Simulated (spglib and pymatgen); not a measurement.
Space group P4/mmm (No. 123); a = b = 4.106 Å, c = 6.572 Å, α = β = γ = 90.00°

| atom | site | symmetry | x | y | z |
|---|---|---|---|---|---|
| Zr | 1a | 4/mmm | 0.0000 | 0.0000 | 0.0000 |
| Ga | 4i | 2mm. | 0.0000 | 0.5000 | 0.3054 |
| Ga | 1c | 4/mmm | 0.5000 | 0.5000 | 0.0000 |
| Co | 1b | 4/mmm | 0.0000 | 0.0000 | 0.5000 |

### Question
Do the factor-group analysis of the Γ-point phonons.

### Answer
Point group 4/mmm, 7 atoms in the primitive cell, 21 modes. Γ = A1g + B1g + 2Eg + 4A2u + B2u + 5Eu. Acoustic: A2u + Eu. IR active: 3A2u + 4Eu. Raman active: A1g + B1g + 2Eg. Silent: B2u. (Labels as in phonopy's character tables, standard setting.)

Structure: Materials Project mp-1025355, relaxed with DFT. Analysis: spglib and pymatgen, 0.01 Å.
